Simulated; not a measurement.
Worked example: self-consistent single point of the (110) slab of W (cut from a parent of space group no. 229; 5 atoms in the cell) in the unnamed code.

Method: PBE (plane waves, PAW; the unnamed code).

```
CELL_PARAMETERS angstrom
      2.72296     0.00000     0.00000
     -3.63061     2.56723     0.00000
      0.00000     0.00000    22.89318
ATOMIC_POSITIONS crystal
  W  0.00000 0.00000 0.30577
  W  0.00000 0.50000 0.40288
  W  0.00000 0.00000 0.50000
  W  0.00000 0.50000 0.59712
  W  0.00000 0.00000 0.69423
```

Reference input (self-consistent single point, DFT, PBE, plane waves, default PAW files): basis.ecutwfc = 420 eV; kpoints.mp_grid.grid = 10 10 1; hamiltonian.xc = pbe; hamiltonian.pseudopotentials = {kind: paw} (the program's default PAW files); scf.occupations.method = fermi_dirac; scf.occupations.width = 0.1 eV. This run's input differs from it in these lines:

Input for the unnamed code:
```diff
@@ -15,3 +15,3 @@
 kpoints:
-  mp_grid: { grid: [10, 10, 1] }
+  mp_grid: { grid: [20, 20, 1] }
 hamiltonian:
```

Log, with long lists cut:

```
SCF iter   1: F=—  HF=-51921.298230 eV  |F-HF|=—  |Δ(HF+E_count)|=         —  Δρ=7.12e-3  dr2=1.06e0  ethr=1.77e-3  ⟨swp⟩=7.5  Hψ=46889  notcnv=0  defer=74
all-band conjugate gradients solve this SCF's bands
automatic band count: the SCF goes on with 49 bands, as 42 were too few: the levels above may hold too much charge
preconditioner: auto → LDOS
SCF iter   2: F=—  HF=-51921.264044 eV  |F-HF|=—  |Δ(HF+E_count)|=   3.42e-2  Δρ=1.89e-3  dr2=1.64e-2  ethr=1.51e-3  ⟨swp⟩=1.4  Hψ=6390  notcnv=0  defer=95
   [... lines left out ...]
SCF iter   4: F=—  HF=-51921.261583 eV  |F-HF|=—  |Δ(HF+E_count)|=   2.47e-4  Δρ=1.07e-4  dr2=4.28e-5  ethr=3.06e-6  ⟨swp⟩=2.1  Hψ=7156  notcnv=0  defer=130
SCF iter   5: F=—  HF=-51921.261678 eV  |F-HF|=—  |Δ(HF+E_count)|=   9.53e-5  Δρ=3.60e-5  dr2=2.99e-6  ethr=6.12e-8  ⟨swp⟩=3.4  Hψ=9101  notcnv=0  defer=128
SCF iter   6: F=—  HF=-51921.261679 eV  |F-HF|=—  |Δ(HF+E_count)|=   1.53e-6  Δρ=1.19e-5  dr2=9.15e-7  ethr=4.26e-9  ⟨swp⟩=3.0  Hψ=9482  notcnv=0  defer=125
SCF iter   7: F=-51921.261679 eV  HF=-51921.261679 eV  |F-HF|=1.01e-7  |Δ(HF+E_count)|=   3.21e-8  Δρ=4.12e-6  dr2=3.36e-8  ethr=1.43e-10  ⟨swp⟩=12.0  Hψ=28947  notcnv=0
SCF 1 converged in 7 iterations: F = -51921.261679 eV  dr2 = 3.36e-8
Free energy (F): -51921.261679 eV
Internal energy: -51921.146573 eV  (E = F + TS)
E sigma→0 (E₀):  -51921.204126 eV
Entropy (-TS):   -0.115107 eV (-23.021 meV/atom)
Fermi energy:    8.818183 eV
--- Forces (eV/Å), atoms counted from 1 ---
  atom   1  W      0.00000000    -0.00000000     0.11926923
  atom   2  W     -0.00000000    -0.00000000    -0.64840681
  atom   3  W      0.00000000    -0.00000000     0.00000000
  atom   4  W      0.00000000     0.00000000     0.64840681
  atom   5  W     -0.00000000     0.00000000    -0.11926923
--- Stress (GPa, compression-positive) ---
        0.339052      -0.542716       0.000000
       -0.542716      -0.044707       0.000000
        0.000000       0.000000       1.824506
  P = ⅓ Tr σ = 0.7063 GPa (7.063 kbar)
  The stress holds the Pulay correction. Without it, at fixed plane waves, as pw.x and ABINIT print it: P = 0.6701 GPa
```

The run converged in 7 iterations. Against the reference run the free energy goes down by 6.5 meV/atom and the largest force goes from 0.695 to 0.648 eV/Å.

The starting cell has typed, rounded lattice constants, without a prior relaxation at this level. The slab is cut from that crystal, and its faces are unrelaxed. Its lattice was rescaled by up to half a per cent. Spin-orbit coupling is off. Spin polarisation is off.

Cost on one core of a shared machine: roughly 50 s.
